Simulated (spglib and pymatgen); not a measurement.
A powder of AgAu is trigonal.

Simulated powder pattern, Cu Kα, λ = 1.54184 Å (kinematic, ideal powder, no thermal factors, no anomalous dispersion; the 18 strongest lines at most, above 1 %, up to 2θ = 90°):

```csv
2θ (°),I/Imax (%)
18.76,13
36.14,8.6
37.82,100
38.04,33
44.02,65
48.24,4.1
58.38,2.5
63.86,21
64.16,21
67.21,3.4
75.63,1.3
76.68,13
76.82,25
77.09,12
80.82,11
81.36,3.6
83.89,1.0
```

### Question
Index the lines and give the lattice centring and cell parameters.

### Answer
Centring R, a = b = 2.9152 Å, c = 14.1919 Å, α = β = 90.00°, γ = 120.00°. Lines: 18.76° (0003), 36.14° (1 0 -1 1), 37.82° (0 1 -1 2), 38.04° (0006), 44.02° (1 0 -1 4), 48.24° (0 1 -1 5), 58.38° (1 0 -1 7), 63.86° (1 1 -2 0), 64.16° (0 1 -1 8), 67.21° (1 1 -2 3), 75.63° (0 2 -2 1), 76.68° (2 0 -2 2), 76.82° (1 1 -2 6), 77.09° (1 0 -1 10), 80.82° (0 2 -2 4), 81.36° (0 0 0 12), 83.89° (2 0 -2 5). The structure behind the pattern has space group R-3m, hexagonal axes (No. 166); the lines alone need not fix it.

Structure: Materials Project mp-1229092, relaxed with DFT. Analysis: spglib and pymatgen, 0.01 Å.
